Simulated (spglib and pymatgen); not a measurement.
Space group Pa-3 (No. 205); a = b = c = 7.647 Å, α = β = γ = 90.00°

```
atom  site  symmetry       x       y       z
----  ----  --------  ------  ------  ------
Mn      4a      .-3.  0.0000  0.0000  0.0000
N       8c       .3.  0.3256  0.3256  0.3256
O      24d         1  0.2139  0.3173  0.4458
```

Problem. Generate every atomic position in the conventional cell.

Solution. 36 atoms, in fractional coordinates:

```json
[
 {"atom": "Mn", "x": "0.0000", "y": "0.0000", "z": "0.0000"},
 {"atom": "Mn", "x": "0.0000", "y": "0.5000", "z": "0.5000"},
 {"atom": "Mn", "x": "0.5000", "y": "0.0000", "z": "0.5000"},
 {"atom": "Mn", "x": "0.5000", "y": "0.5000", "z": "0.0000"},
 {"atom": "N", "x": "0.1744", "y": "0.6744", "z": "0.8256"},
 {"atom": "N", "x": "0.1744", "y": "0.8256", "z": "0.3256"},
 {"atom": "N", "x": "0.3256", "y": "0.1744", "z": "0.8256"},
 {"atom": "N", "x": "0.3256", "y": "0.3256", "z": "0.3256"},
 {"atom": "N", "x": "0.6744", "y": "0.6744", "z": "0.6744"},
 {"atom": "N", "x": "0.6744", "y": "0.8256", "z": "0.1744"},
 {"atom": "N", "x": "0.8256", "y": "0.1744", "z": "0.6744"},
 {"atom": "N", "x": "0.8256", "y": "0.3256", "z": "0.1744"},
 {"atom": "O", "x": "0.0542", "y": "0.7139", "z": "0.3173"},
 {"atom": "O", "x": "0.0542", "y": "0.7861", "z": "0.8173"},
 {"atom": "O", "x": "0.1827", "y": "0.5542", "z": "0.7139"},
 {"atom": "O", "x": "0.1827", "y": "0.9458", "z": "0.2139"},
 {"atom": "O", "x": "0.2139", "y": "0.1827", "z": "0.9458"},
 {"atom": "O", "x": "0.2139", "y": "0.3173", "z": "0.4458"},
 {"atom": "O", "x": "0.2861", "y": "0.6827", "z": "0.9458"},
 {"atom": "O", "x": "0.2861", "y": "0.8173", "z": "0.4458"},
 {"atom": "O", "x": "0.3173", "y": "0.0542", "z": "0.7139"},
 {"atom": "O", "x": "0.3173", "y": "0.4458", "z": "0.2139"},
 {"atom": "O", "x": "0.4458", "y": "0.2139", "z": "0.3173"},
 {"atom": "O", "x": "0.4458", "y": "0.2861", "z": "0.8173"},
 {"atom": "O", "x": "0.5542", "y": "0.7139", "z": "0.1827"},
 {"atom": "O", "x": "0.5542", "y": "0.7861", "z": "0.6827"},
 {"atom": "O", "x": "0.6827", "y": "0.5542", "z": "0.7861"},
 {"atom": "O", "x": "0.6827", "y": "0.9458", "z": "0.2861"},
 {"atom": "O", "x": "0.7139", "y": "0.1827", "z": "0.5542"},
 {"atom": "O", "x": "0.7139", "y": "0.3173", "z": "0.0542"},
 {"atom": "O", "x": "0.7861", "y": "0.6827", "z": "0.5542"},
 {"atom": "O", "x": "0.7861", "y": "0.8173", "z": "0.0542"},
 {"atom": "O", "x": "0.8173", "y": "0.0542", "z": "0.7861"},
 {"atom": "O", "x": "0.8173", "y": "0.4458", "z": "0.2861"},
 {"atom": "O", "x": "0.9458", "y": "0.2139", "z": "0.1827"},
 {"atom": "O", "x": "0.9458", "y": "0.2861", "z": "0.6827"}
]
```

Structure: Materials Project mp-542070, relaxed with DFT. Analysis: spglib and pymatgen, 0.01 Å.
